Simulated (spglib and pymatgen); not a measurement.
**B4C structure problem**

An unreduced description of a crystal follows.

```cif
data_C3B12
_chemical_formula_sum 'B12 C3'
_space_group_name_H-M_alt 'P 1'
_space_group_IT_number 1
_cell_length_a 5.17552
_cell_length_b 5.63351
_cell_length_c 5.17552
_cell_angle_alpha 90.000
_cell_angle_beta 114.054
_cell_angle_gamma 57.027
loop_
_space_group_symop_operation_xyz
  'x, y, z'
loop_
_atom_site_label
_atom_site_type_symbol
_atom_site_fract_x
_atom_site_fract_y
_atom_site_fract_z
_atom_site_occupancy
B1 B 0.31070 0.73522 0.99690 1
B2 B 0.76158 0.09671 0.18453 1
B3 B 0.53146 0.71395 0.79741 1
B4 B 0.53146 0.21177 0.79741 1
B5 B 0.63465 0.41127 0.32086 1
B6 B 0.31070 0.41127 0.99690 1
B7 B 0.65839 0.39940 0.66108 1
B8 B 0.98235 0.07544 0.98503 1
B9 B 0.25940 0.59889 0.68235 1
B10 B 0.98235 0.39940 0.98503 1
B11 B 0.03364 0.21177 0.29959 1
B12 B 0.76158 0.59889 0.18453 1
C1 C 0.86624 0.79547 0.38111 1
C2 C 0.64652 0.90533 0.49097 1
C3 C 0.42680 0.01519 0.60083 1
```

### Question
What is the symmetry of this crystal? Give space group, standard cell and sites.

### Answer
Trigonal, point group -3m, Pearson symbol hR15; the primitive cell holds 15 atoms. Sites, in one of the equivalent choices of origin:

Space group R-3m, hexagonal axes (No. 166); a = 5.634 Å, b = 5.634 Å, c = 12.077 Å, α = 90.00°, β = 90.00°, γ = 120.00°

```
atom  site  symmetry       x       y       z
----  ----  --------  ------  ------  ------
B      18h        .m  0.1674  0.3348  0.0262
B      18h        .m  0.2160  0.1080  0.1139
C       6c        3m  0.0000  0.0000  0.3901
C       3b       -3m  0.0000  0.0000  0.5000
```

Structure: Materials Project mp-696746, relaxed with DFT. Worked out with spglib and pymatgen to 0.01 Å.
